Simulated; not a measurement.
The gradient vanishes at this geometry of In(Me)3(NH3).

```xyz
17

In    -0.2605     0.2605    -0.2795
C      1.4429     1.2370    -1.2710
H      2.0926     0.5018    -1.7679
H      2.0447     1.8134    -0.5532
H      1.0837     1.9366    -2.0399
C     -1.2366    -1.4429    -1.2715
H     -0.5012    -2.0923    -1.7685
H     -1.8128    -2.0450    -0.5538
H     -1.9363    -1.0838    -2.0403
C     -1.3682     1.3678     1.2673
H     -1.0535     1.0548     2.2748
H     -2.4488     1.1866     1.1838
H     -1.1892     2.4486     1.1823
N      1.1293    -1.1292     1.2436
H      0.9367    -0.9313     2.2278
H      0.9532    -2.1237     1.0856
H      2.1240    -0.9590     1.0804
```
Charge 0, spin multiplicity 1.

### Question
Is this stationary point a minimum or a saddle point for PBE/def2-TZVP with def2 ECPs, restricted as run? Give the evidence from the Hessian.

### Answer
First-order saddle, 68i cm⁻¹. Vibrational wavenumbers (cm⁻¹): 68i, 36, 75, 75, 86, 92, 108, 109, 123, 223, 418, 419 (the lowest ones). The lowest imaginary mode moves mainly H11, H12, H13. Stepping along it and relaxing lowers the energy by 0.28 kcal/mol: the bonds are kept (that point against this one: another conformation, H–C–In–N torsions 61° against 0/60/61/120°), and the point group is then C3v (minimum).
